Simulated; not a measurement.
**Functionals side by side, with their cost (level): NaCaHfBiO6 (P1, 10 atoms in the cell)**

Cell: a = 5.8529 Å, b = 5.8529 Å, c = 5.8529 Å, α = 60.00°, β = 60.00°, γ = 60.00°.

Program: an electronic-structure code, default PAW files; each row names its functional.

Base settings: basis.ecutwfc = 420 eV; kpoints.mp_grid.grid = 3 3 3; hamiltonian.xc = hse06; hamiltonian.pseudopotentials = {kind: paw}, with the files named one by one; scf.occupations.method = fermi_dirac; scf.occupations.width = 0.05 eV.

Differences are taken from HSE06, a reference of convenience: it is no measurement, and no ranking of the functionals follows. Where a row names another cutoff or potentials, its difference holds that change too.

Core times come from one kind of shared machine and are given to one figure; runs under 30 s give none.

The starting cell comes from a database of computed structures (which also holds hypothetical and non-ambient phases and stackings), without a prior relaxation at this level. Its atoms were displaced at random from the sites of space group no. 216. Spin-orbit coupling is off. In the base run, with a pressure of about -5 GPa the cell is away from its equilibrium volume at this level. In the base run, forces exceed 1 eV/Å. The program's pressure includes its estimate of the finite-basis (Pulay) stress.

| level | gap on the mesh less reference (eV) | pressure less reference (GPa) | largest difference in the force on any atom (eV/Å) | core time / reference (rough) |
|---|---|---|---|---|
| PBEsol (hamiltonian.pseudopotentials: {kind: paw}, with the files named one by one → {kind: paw} (the program's default PAW files)) | -1.570 | 1.05 | 0.555 | – |
| PBE0 | 0.746 | -0.06 | 0.023 | 1.0 |
| HSE06 | 0.000 | 0.00 | 0.000 | 1 |

PBEsol (hamiltonian.pseudopotentials: {kind: paw}, with the files named one by one → {kind: paw} (the program's default PAW files)) ran in under 30 s, against roughly 300 s for HSE06.

Keys are those of the program.
